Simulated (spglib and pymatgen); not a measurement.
```cif
data_Li2Mg2
_chemical_formula_sum 'Li2 Mg2'
_space_group_name_H-M_alt 'Pmma'
_space_group_IT_number 51
_space_group_name_Hall '-P 2a 2a'
_cell_length_a 5.02569
_cell_length_b 3.05239
_cell_length_c 5.38048
_cell_angle_alpha 90.000
_cell_angle_beta 90.000
_cell_angle_gamma 90.000
loop_
_atom_site_label
_atom_site_type_symbol
_atom_site_symmetry_multiplicity
_atom_site_Wyckoff_symbol
_atom_site_fract_x
_atom_site_fract_y
_atom_site_fract_z
_atom_site_occupancy
Li1 Li 2 f 0.25000 0.50000 0.33438 1
Mg1 Mg 2 e 0.75000 0.00000 0.17127 1
```

**Question.** Which lines does a powder of this crystal give with Cu Kα radiation (λ = 1.54184 Å)?

**Answer.** Simulated powder pattern, Cu Kα, λ = 1.54184 Å (kinematic, ideal powder, no thermal factors, no anomalous dispersion; the 30 strongest lines at most, above 1 %, up to 2θ = 90°):

```
2θ (°)  I/Imax (%)    hkl
------  ----------  -----
16.48           28  (001)
24.23           78  (101)
29.26           30  (010)
33.30           14  (002)
33.76           21  (011)
35.73           40  (200)
37.94           47  (102)
38.34          100  (111)
39.58          5.8  (201)
44.91          5.8  (012)
46.83           16  (210)
48.61           20  (112)
49.64          8.8  (202)
49.97           14  (211)
50.92          6.1  (003)
57.63          6.5  (301)
58.67          5.0  (212)
59.81           17  (013)
60.68          8.0  (020)
63.75          5.9  (203)
65.66          8.8  (302)
65.93           19  (311)
66.32          8.2  (121)
71.66           18  (213)
72.46          8.9  (220)
72.78          7.3  (104)
73.46          5.1  (312)
73.84           12  (122)
75.70          3.9  (400)
80.30          4.9  (114)
```

The structure is the DFT-relaxed one (GGA, GGA+U or r2SCAN) of Materials Project entry mp-1094675. Worked out with spglib and pymatgen to 0.01 Å.
